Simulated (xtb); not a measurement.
C₃H₂F₃, SMILES FC(F)(C=[CH])F (connectivity only; charge and spin as stated), charge +1, multiplicity 1. All values are semi-empirical tight-binding results from xtb (GFN2-xTB unless named), good for trends rather than for accurate numbers. The structure is a stationary point at GFN2-xTB. The multiplicity is an assumed one; no other spin state was optimised. The isomer is the one that the SMILES or the coordinates give; other isomers of the formula were not compared.

Optimised geometry:

```xyz
8

C     -2.0724    -0.4796    -0.4050
C     -0.9999    -0.7505     0.1517
C      0.3995     0.1117     0.0581
F      0.3346     0.9255    -0.9512
F      1.3679    -0.7412    -0.0920
F      0.4925     0.7562     1.1838
H     -2.9607    -0.1829    -0.9293
H     -0.7582    -1.5722     0.8354
```
Charge +1, spin multiplicity 1.

```
Property                                           Value
----------------------------------------  --------------
orbital gap                                      3.17 eV
zero-point energy                          24.9 kcal/mol
G − E(el) at 298.15 K (modified RRHO)       6.0 kcal/mol
static polarisability (D4 model)              37.8 bohr³
solvation energy, GFN2-xTB/ALPB(water)    -65.8 kcal/mol
solvation energy, GFN2-xTB/ALPB(octanol)  -59.4 kcal/mol
```

Q: Give the IR lines (harmonic; lines under 4 % of the strongest left out, lines within 3 cm⁻¹ merged). (The exact figures need the calculation; the answer reports its results.)

A: ν (cm⁻¹): 220 (w), 312 (w), 491 (w), 503 (w), 677 (vs), 790 (m), 875 (s), 998 (m), 1208 (vs), 1218 (vs), 1911 (m), 2862 (vs), 3128 (s) (against the strongest line: vs over 80 %, s over 45 %, m over 15 %, w over 4 %, vw less)

Computed atomic charges and the Wiberg bond orders between heavy atoms:
charges (e) C1 0.12, C2 0.01, C3 0.55, F4 -0.08, F5 -0.08, F6 -0.08, H7 0.26, H8 0.30. Bond orders C1–C2 2.45, C2–C3 0.68, C3–F4 1.04, C3–F5 1.04, C3–F6 1.04.
